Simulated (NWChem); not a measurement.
|  | SMILES | formula | geometry optimised at |
|---|---|---|---|
| A | CC#CB(F)F | C3H3BF2 | PBE0/def2-SVP |
| B | CN(C)[SiH] | C2H7NSi, singlet | B3LYP/6-31G* (spherical d) |
| C | C#CC[SiH3] | C3H6Si | B3LYP/6-31G* (spherical d) |
| D | [SiH3]C#CC | C3H6Si | B3LYP/6-31G* (spherical d) |

Q: Rank by dipole moment, lowest first, as NWChem gives it at PW6B95/def2-TZVP. Flexible species stand in one conformer each, which need not be the lowest.

A: C (0.69 D), D (1.67 D), B (2.10 D), A (3.24 D)
